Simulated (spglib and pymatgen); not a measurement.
## LiAgF$_{4}$ structure problem

Space group P2₁/c (No. 14); a = 5.675 Å, b = 5.058 Å, c = 6.197 Å, α = 90.00°, β = 120.05°, γ = 90.00°

```csv
atom,site,symmetry,x,y,z
Li,2d,-1,0.5000,0.0000,0.5000
Ag,2a,-1,0.0000,0.0000,0.0000
F,4e,1,0.3412,0.8042,0.1486
F,4e,1,0.1576,0.1719,0.3224
```

Q: List the spots of the zero-order Laue zone for the beam along [011].

A: one of each Friedel pair, out to 0.76 1/Å (kinematic intensities, thin crystal, no double diffraction; above 0.5 % of the strongest):

| hkl | g (1/Å) | d (Å) | I (%) |
|---|---|---|---|
| 100 | 0.204 | 4.912 | 37 |
| 0 1 -1 | 0.272 | 3.680 | 34 |
| 1 1 -1 | 0.278 | 3.597 | 100 |
| 1 -1 1 | 0.392 | 2.554 | 20 |
| 2 1 -1 | 0.404 | 2.472 | 31 |
| 200 | 0.407 | 2.456 | 18 |
| 1 2 -2 | 0.511 | 1.958 | 16 |
| 0 2 -2 | 0.543 | 1.840 | 46 |
| 2 2 -2 | 0.556 | 1.799 | 54 |
| 2 -1 1 | 0.562 | 1.780 | 14 |
| 3 1 -1 | 0.577 | 1.734 | 39 |
| 300 | 0.611 | 1.637 | 15 |
| 1 -2 2 | 0.643 | 1.556 | 20 |
| 3 2 -2 | 0.664 | 1.507 | 11 |
| 3 -1 1 | 0.749 | 1.335 | 19 |
| 4 1 -1 | 0.765 | 1.308 | 8.6 |

The structure is the DFT-relaxed one (GGA, GGA+U or r2SCAN) of Materials Project entry mp-761914. Analysis: spglib and pymatgen, 0.01 Å.
